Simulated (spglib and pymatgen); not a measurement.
# Sm$_{2}$FeSbO$_{7}$: a form to analyse

The cell below is in an arbitrary setting: basis, origin, orientation and order of atoms are not standard.

```cif
data_Fe2O14Sb2Sm4
_chemical_formula_sum 'Fe2 O14 Sb2 Sm4'
_space_group_name_H-M_alt 'P 1'
_space_group_IT_number 1
_cell_length_a 7.48124
_cell_length_b 10.46061
_cell_length_c 7.41042
_cell_angle_alpha 45.105
_cell_angle_beta 120.317
_cell_angle_gamma 90.000
loop_
_space_group_symop_operation_xyz
  'x, y, z'
loop_
_atom_site_label
_atom_site_type_symbol
_atom_site_fract_x
_atom_site_fract_y
_atom_site_fract_z
_atom_site_occupancy
Fe1 Fe 0.56971 0.66382 0.47134 1
Fe2 Fe 0.06971 0.16382 0.47134 1
O1 O 0.23261 0.08742 0.37434 1
O2 O 0.31971 0.24192 0.97134 1
O3 O 0.32961 0.24022 0.56834 1
O4 O 0.90681 0.24022 0.56834 1
O5 O 0.81971 0.49952 0.97134 1
O6 O 0.82961 0.49042 0.56834 1
O7 O 0.81971 0.79042 0.97134 1
O8 O 0.40681 0.49042 0.56834 1
O9 O 0.30981 0.83722 0.37434 1
O10 O 0.31971 0.53722 0.97134 1
O11 O 0.73261 0.83722 0.37434 1
O12 O 0.80981 0.08742 0.37434 1
O13 O 0.31971 0.82812 0.97134 1
O14 O 0.81971 0.08572 0.97134 1
Sb1 Sb 0.06971 0.16382 0.97134 1
Sb2 Sb 0.56971 0.16382 0.97134 1
Sm1 Sm 0.56971 0.66382 0.97134 1
Sm2 Sm 0.56971 0.16382 0.47134 1
Sm3 Sm 0.06971 0.66382 0.47134 1
Sm4 Sm 0.06971 0.66382 0.97134 1
```

Task: Reduce this cell to its standard setting and name the space group.

Result: Orthorhombic, point group mmm, Pearson symbol oI44; the primitive cell holds 22 atoms. Sites, in one of the equivalent choices of origin:

Space group Imma (No. 74); a = 7.3664 Å, b = 7.4812 Å, c = 10.4606 Å, α = β = γ = 90.00°

```
atom  site  symmetry       x       y       z
----  ----  --------  ------  ------  ------
Sm      4c     .2/m.  0.2500  0.2500  0.2500
Sm      4a     2/m..  0.0000  0.0000  0.0000
Fe      4d     .2/m.  0.2500  0.2500  0.7500
Sb      4b     2/m..  0.0000  0.0000  0.5000
O       4e       mm2  0.0000  0.7500  0.1643
O       4e       mm2  0.0000  0.2500  0.4219
O      16j         1  0.2015  0.0386  0.6251
O       4e       mm2  0.0000  0.2500  0.1266
```

The structure is the DFT-relaxed one (GGA, GGA+U or r2SCAN) of Materials Project entry mp-1219197. Worked out with spglib and pymatgen to 0.01 Å.
